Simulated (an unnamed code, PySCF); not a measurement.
Breaking a bond: CH, doublet.

- FCI = full CI/cc-pVTZ, frozen core run with the unnamed code
- CASSCF(5,5)/cc-pVTZ (unnamed code)
- MRCISD+Q = unnamed code with FIC MRCISD+Q on CASSCF(5,5)/cc-pVTZ, frozen core
- NEVPT2 = SC NEVPT2 on CASSCF(5,5)/cc-pVTZ, frozen core run with the unnamed code
- NEVPT4(SD) = FIC NEVPT4(SD) on CASSCF(5,5)/cc-pVTZ, frozen core in the unnamed code
- UKS-BLYP = unrestricted BLYP/cc-pVTZ in the unnamed code
- UKS-B3LYP/6-311+G** = PySCF with unrestricted B3LYP/6-311+G**, spherical d

Minimum and curvature come from a quartic fit to the scan points round the minimum, the wavenumber from the most abundant isotopes. The energy at the longest distance isn't given for restricted levels, nor where a curve turns over.

| method | R at the minimum / Å | force constant / mdyn Å⁻¹ | E(4.59 Å) − E(min) / eV | harmonic wavenumber / cm⁻¹ |
|---|---|---|---|---|
| FCI | 1.123 | 4.41 | 3.539 | 2840 |
| CASSCF(5,5) | 1.133 | 4.14 | 3.107 | 2750 |
| MRCISD+Q | 1.122 | 4.42 | 3.511 | 2840 |
| NEVPT2 | 1.127 | 4.32 | 3.393 | 2810 |
| NEVPT4(SD) | 1.123 | 4.40 | 3.486 | 2830 |
| UKS-BLYP | 1.134 | 4.04 | 3.693 | 2720 |
| UKS-B3LYP/6-311+G** | 1.126 | 4.37 | 3.660 | 2820 |

The unrestricted determinant behind UKS-BLYP is spin-contaminated at 2.23 to 4.59 Å (<S²> up to 1.8, against 0.75 for a pure doublet). The unrestricted determinant behind UKS-B3LYP/6-311+G** is spin-contaminated at 1.99 to 4.59 Å (<S²> up to 1.8, against 0.75 for a pure doublet).
